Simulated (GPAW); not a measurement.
Band structure of LiAg₃ (P1, 4 atoms in the cell).

```yaml
crystal:
  lattice:
    - [-2.02192, 2.02192, 4.05030]
    - [2.02192, -2.02192, 4.05030]
    - [2.02192, 2.02192, -4.05030]
  atoms:
    - { symbol: Li, position: [0.00600, 0.00101, 0.98997] }
    - { symbol: Ag, position: [0.74978, 0.25491, 0.51020] }
    - { symbol: Ag, position: [0.24289, 0.75955, 0.50727] }
    - { symbol: Ag, position: [0.50133, 0.48453, 0.99255] }
```

Level of theory: PBEsol, GPAW PAW datasets PBEsol (made by gpaw-setup) (plane waves; GPAW).

Settings: mode = pw; ecut = 600 eV; xc = PBEsol; kpts = 5 5 6; mesh shift (steps) = 0 0 0; occupations.name = methfessel-paxton; occupations.width = 0.272 eV; occupations.order = 0; nbands = -10; convergence.forces = 0.001 eV/Å; symmetry.symmorphic = false; symmetry.tolerance = 0.0005; maxiter = 100; bandpath_npoints = 40.

The starting cell comes from a database of computed structures (which also holds hypothetical and non-ambient phases and stackings), without a prior relaxation at this level. Its atoms were displaced at random from the sites of space group no. 139.

Levels in eV from the Fermi level, bands 23 to 30:
```json
[
 {"point": "Γ", "23": "-3.34", "24": "-3.29", "25": "-2.68", "26": "1.60", "27": "5.24", "28": "5.27", "29": "5.63", "30": "5.71"},
 {"point": "X", "23": "-3.23", "24": "-3.04", "25": "-1.21", "26": "-0.41", "27": "-0.38", "28": "-0.35", "29": "2.96", "30": "4.74"},
 {"point": "Y", "23": "-3.31", "24": "-3.23", "25": "-1.44", "26": "-1.38", "27": "-0.29", "28": "-0.18", "29": "4.72", "30": "5.69"},
 {"point": "S", "23": "-3.62", "24": "-3.12", "25": "-2.44", "26": "-2.08", "27": "-1.25", "28": "4.08", "29": "6.94", "30": "7.34"},
 {"point": "Z", "23": "-3.08", "24": "-3.07", "25": "-3.04", "26": "-2.68", "27": "1.61", "28": "1.63", "29": "6.03", "30": "7.82"},
 {"point": "S1", "23": "-3.62", "24": "-3.12", "25": "-2.44", "26": "-2.08", "27": "-1.25", "28": "4.08", "29": "6.94", "30": "7.34"},
 {"point": "N", "23": "-3.69", "24": "-3.11", "25": "-3.05", "26": "-2.37", "27": "2.15", "28": "2.54", "29": "6.02", "30": "6.64"},
 {"point": "P", "23": "-3.51", "24": "-3.21", "25": "-1.39", "26": "-0.41", "27": "-0.39", "28": "-0.19", "29": "4.76", "30": "4.77"},
 {"point": "Y1", "23": "-3.30", "24": "-3.22", "25": "-1.44", "26": "-1.39", "27": "-0.28", "28": "-0.18", "29": "4.71", "30": "5.69"}
]
```

Bands cross the Fermi level along this path, so the cell is metallic at this level.
